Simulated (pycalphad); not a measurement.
Source of the numbers: pycalphad with the COST 507 light-alloy database (1999); pressure 1 atm. The data set is of 1999 and partly superseded. Phase fractions are per mole of atoms. Diffusion is slow at the low end, where real alloys seldom reach equilibrium.

Problem. Give the equilibrium state of Ti-36.77Ta (wt.%) at 677 °C.

Solution. 
```
T = 950.00 K, P = 101325 Pa, N = 1 mol of atoms
G = -43663 J/mol, H = 22650 J/mol, S = 69.80 J/(mol K)  (SER reference)
chemical potentials (J/mol): Ti -41813, Ta -55690
phase             fraction      x(Ti)      x(Ta)
BCC_A2              0.5692     0.7912     0.2088
HCP_A3              0.4308     0.9665     0.0335
```

Problem. Give the equilibrium state of Ti-36.77Ta (wt.%) at 1777 °C.

Solution. BCC_A2, fraction 0.827, with 38.6 Ta wt.%; LIQUID, fraction 0.173, with 27.0 Ta wt.%.

BCC_A2 is bcc; HCP_A3 is hcp.
